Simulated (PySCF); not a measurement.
Gas-phase reaction: 2 trisilylamine + 4 NH3 ⇌ 3 SiH2(NH2)2 + 3 SiH4

Energies from PySCF, thermal terms from the rigid-rotor harmonic-oscillator model, ideal gas at 1 bar. † marks an energy on the PBE0/def2-TZVP geometry and frequencies; other levels use their own. 6-31G* has spherical d functions here. All species are closed-shell singlets. B3LYP is the form with VWN-RPA correlation. No R ln 2 is added for the mirror-image form of SiH2(NH2)2. SiH2(NH2)2: computed as isolated molecules; such fragments, hydroxides, amides, oligomers or adducts are transient or little studied in the gas. The harmonic model lacks anharmonicity and excited electronic states, which grow with temperature; levels with a mode under 35 cm⁻¹ are left out. Internal rotation in trisilylamine, SiH2(NH2)2 is treated as a harmonic vibration of one conformer, which makes the entropy rough.

```tsv
level	ΔE electronic, kJ	ΔH°(298 K), kJ	ΔS°(298 K), J/K	ΔG°(2500 K), kJ
B3LYP/6-31G*	-52	-62	-29	-12
B3LYP/def2-TZVP†	-47	-56	-19	-28
HF/6-31G*	-28	-43	-8	-47
PBE0/def2-SVP†	-46	-55	-19	-26
r2SCAN/def2-TZVP†	-28	-37	-19	-9
LDA/def2-TZVP†	-45	-54	-19	-25
```
ΔH° is lowest at B3LYP/6-31G* and highest at r2SCAN/def2-TZVP†. No reference value is set beside these.
